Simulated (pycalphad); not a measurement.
Phase fractions of Mg-31.2Al (at.%)

CALPHAD calculation (pycalphad, COST 507 light-alloy database (1999)), 1 atm. The data set is of 1999 and partly superseded. Phase fractions are per mole of atoms.

```json
[
 {"T (K)": "720", "LIQUID": "1.000", "ALMG_GAMMA": "-", "HCP_A3": "-"},
 {"T (K)": "640", "LIQUID": "-", "ALMG_GAMMA": "0.708", "HCP_A3": "0.292"},
 {"T (K)": "560", "LIQUID": "-", "ALMG_GAMMA": "0.725", "HCP_A3": "0.275"},
 {"T (K)": "480", "LIQUID": "-", "ALMG_GAMMA": "0.737", "HCP_A3": "0.263"},
 {"T (K)": "400", "LIQUID": "-", "ALMG_GAMMA": "0.746", "HCP_A3": "0.254"}
]
```

Database names, with the compositions (at.%) that they take in these runs: ALMG_GAMMA: Mg 59 Al 40. HCP_A3 is hcp.
